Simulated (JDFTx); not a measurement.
An input for a modified build of JDFTx (Co(110), linear PCM (GLSSA13), water, 0.3 M NaF; bohr, hartree) and the course of its log:

```
lattice \
  6.6391936909 0.0000000000 0.0000000000 \
  0.0000000000 4.6946188891 0.0000000000 \
  0.0000000000 0.0000000000 54.8020576141
coords-type Lattice
ion Co 0.0000000000 0.0000000000 -0.0856650110 0
ion Co 0.5000000000 0.5000000000 -0.0428325060 0
ion Co 0.0000000000 0.0000000000 0.0000000000 0
ion Co 0.5000000000 0.5000000000 0.0428325060 0
ion Co 0.0000000000 0.0000000000 0.0856650110 0
ion-species pseudo/co_pbe_v1.2.upf
elec-cutoff 20 100
elec-ex-corr gga-PBE
coulomb-interaction Slab 001
coulomb-truncation-embed 0 0 0
kpoint-folding 8 10 1
elec-smearing Fermi 0.004
elec-n-bands 58
spintype z-spin
elec-initial-magnetization 8.5 no
initial-magnetic-moments Co 1.7 1.7 1.7 1.7 1.7
elec-initial-charge +0.0436
electronic-scf nIterations 100 energyDiffThreshold 1e-08 mixFraction 0.3
fluid LinearPCM
pcm-variant GLSSA13
fluid-solvent H2O
fluid-cation Na+ 0.3
fluid-anion F- 0.3
fluid-minimize nIterations 400 knormThreshold 1e-11
wavefunction read f1.wfns
elec-initial-eigenvals f1.eigenvals
fluid-initial-state f1.fluidState
dump-name f1_q0.$VAR
dump End State Ecomponents EigStats BandEigs Forces ElecDensity IonicPositions Fillings Kpoints Dtot FluidDebug BoundCharge FluidDensity
```

```
[one cycle in 5 is shown, and the last three; fluid-solver lines are left out]
	FillingsUpdate:  mu: -0.112732974  nElectrons: 85.043600  magneticMoment: [ Abs: 9.76949  Tot: +8.97341 ]
SCF: Cycle:  0   F: -743.268949767958475   dF: +1.384e-01   |Residual|: 1.936e-01   |deigs|: 8.441e-04
	FillingsUpdate:  mu: -0.129648256  nElectrons: 85.043600  magneticMoment: [ Abs: 9.82096  Tot: +8.97577 ]
SCF: Cycle:  5   F: -743.407220124614582   dF: -4.331e-04   |Residual|: 2.177e-02   |deigs|: 3.659e-03
	FillingsUpdate:  mu: -0.137678926  nElectrons: 85.043600  magneticMoment: [ Abs: 9.78738  Tot: +8.97723 ]
SCF: Cycle: 10   F: -743.407899346487739   dF: -2.715e-05   |Residual|: 1.395e-03   |deigs|: 1.137e-03
	FillingsUpdate:  mu: -0.139769337  nElectrons: 85.043600  magneticMoment: [ Abs: 9.78191  Tot: +8.97848 ]
SCF: Cycle: 15   F: -743.407919848453048   dF: +8.935e-07   |Residual|: 1.071e-03   |deigs|: 4.155e-04
	FillingsUpdate:  mu: -0.139881664  nElectrons: 85.043600  magneticMoment: [ Abs: 9.78034  Tot: +8.97898 ]
SCF: Cycle: 20   F: -743.407924891365951   dF: -4.928e-07   |Residual|: 4.680e-04   |deigs|: 2.620e-04
	FillingsUpdate:  mu: -0.140053728  nElectrons: 85.043600  magneticMoment: [ Abs: 9.78031  Tot: +8.97894 ]
SCF: Cycle: 25   F: -743.407925740555584   dF: -1.058e-07   |Residual|: 2.047e-04   |deigs|: 2.715e-04
	FillingsUpdate:  mu: -0.140001342  nElectrons: 85.043600  magneticMoment: [ Abs: 9.77997  Tot: +8.97873 ]
SCF: Cycle: 30   F: -743.407925783757833   dF: -1.851e-07   |Residual|: 1.637e-04   |deigs|: 1.240e-04
	FillingsUpdate:  mu: -0.140005155  nElectrons: 85.043600  magneticMoment: [ Abs: 9.77979  Tot: +8.97861 ]
SCF: Cycle: 35   F: -743.407925811960240   dF: -1.883e-07   |Residual|: 5.903e-05   |deigs|: 1.725e-04
	FillingsUpdate:  mu: -0.140043122  nElectrons: 85.043600  magneticMoment: [ Abs: 9.77978  Tot: +8.97860 ]
SCF: Cycle: 40   F: -743.407925801771512   dF: +2.400e-08   |Residual|: 1.126e-04   |deigs|: 6.210e-05
	FillingsUpdate:  mu: -0.140027967  nElectrons: 85.043600  magneticMoment: [ Abs: 9.77978  Tot: +8.97859 ]
SCF: Cycle: 45   F: -743.407925797026337   dF: -2.933e-08   |Residual|: 1.020e-04   |deigs|: 2.626e-05
	FillingsUpdate:  mu: -0.140043249  nElectrons: 85.043600  magneticMoment: [ Abs: 9.77978  Tot: +8.97858 ]
SCF: Cycle: 50   F: -743.407925801311990   dF: -1.911e-08   |Residual|: 9.499e-05   |deigs|: 2.223e-05
	FillingsUpdate:  mu: -0.140036925  nElectrons: 85.043600  magneticMoment: [ Abs: 9.77979  Tot: +8.97857 ]
SCF: Cycle: 55   F: -743.407925828785096   dF: -3.598e-08   |Residual|: 3.672e-05   |deigs|: 1.282e-05
	FillingsUpdate:  mu: -0.140050305  nElectrons: 85.043600  magneticMoment: [ Abs: 9.77980  Tot: +8.97856 ]
SCF: Cycle: 60   F: -743.407925823471601   dF: -2.691e-09   |Residual|: 5.590e-05   |deigs|: 1.135e-05
	FillingsUpdate:  mu: -0.140043957  nElectrons: 85.043600  magneticMoment: [ Abs: 9.77980  Tot: +8.97856 ]
SCF: Cycle: 65   F: -743.407925753263612   dF: +4.464e-08   |Residual|: 1.810e-04   |deigs|: 1.259e-05
	FillingsUpdate:  mu: -0.140035322  nElectrons: 85.043600  magneticMoment: [ Abs: 9.77980  Tot: +8.97855 ]
SCF: Cycle: 70   F: -743.407925693877814   dF: -7.076e-08   |Residual|: 2.259e-04   |deigs|: 8.053e-06
	FillingsUpdate:  mu: -0.140043535  nElectrons: 85.043600  magneticMoment: [ Abs: 9.77980  Tot: +8.97856 ]
SCF: Cycle: 75   F: -743.407925828392081   dF: +5.617e-10   |Residual|: 4.121e-05   |deigs|: 1.290e-05
	FillingsUpdate:  mu: -0.140074889  nElectrons: 85.043600  magneticMoment: [ Abs: 9.77980  Tot: +8.97855 ]
SCF: Cycle: 80   F: -743.407925465627613   dF: +1.409e-07   |Residual|: 3.325e-04   |deigs|: 1.647e-05
	FillingsUpdate:  mu: -0.140071650  nElectrons: 85.043600  magneticMoment: [ Abs: 9.77980  Tot: +8.97855 ]
SCF: Cycle: 85   F: -743.407925585496969   dF: +3.536e-08   |Residual|: 2.610e-04   |deigs|: 1.356e-05
	FillingsUpdate:  mu: -0.140087793  nElectrons: 85.043600  magneticMoment: [ Abs: 9.77980  Tot: +8.97856 ]
SCF: Cycle: 90   F: -743.407925742904126   dF: -3.988e-08   |Residual|: 1.250e-04   |deigs|: 7.906e-05
	FillingsUpdate:  mu: -0.140057968  nElectrons: 85.043600  magneticMoment: [ Abs: 9.77980  Tot: +8.97856 ]
SCF: Cycle: 95   F: -743.407925803435091   dF: -1.481e-07   |Residual|: 6.791e-05   |deigs|: 2.262e-05
	FillingsUpdate:  mu: -0.140043550  nElectrons: 85.043600  magneticMoment: [ Abs: 9.77980  Tot: +8.97856 ]
SCF: Cycle: 97   F: -743.407925827356621   dF: -1.597e-08   |Residual|: 4.631e-05   |deigs|: 2.360e-05
	FillingsUpdate:  mu: -0.140050725  nElectrons: 85.043600  magneticMoment: [ Abs: 9.77980  Tot: +8.97856 ]
SCF: Cycle: 98   F: -743.407925690652064   dF: +1.367e-07   |Residual|: 2.206e-04   |deigs|: 2.070e-05
	FillingsUpdate:  mu: -0.140057267  nElectrons: 85.043600  magneticMoment: [ Abs: 9.77980  Tot: +8.97856 ]
SCF: Cycle: 99   F: -743.407925732770991   dF: -4.212e-08   |Residual|: 1.519e-04   |deigs|: 1.278e-05
SCF: None of the convergence criteria satisfied after 100 iterations.
IonicMinimize: Iter:   0  F: -743.407925732770991  |grad|_K:  0.000e+00
IonicMinimize: Converged (|grad|_K<1.000000e-04).
```

This run gave no converged result. The loop ran out of cycles short of its threshold. It has stalled and not diverged: the last ten energies span 2e-07 Ha, so the total is near its end, but levels, forces and charges aren't shown converged.
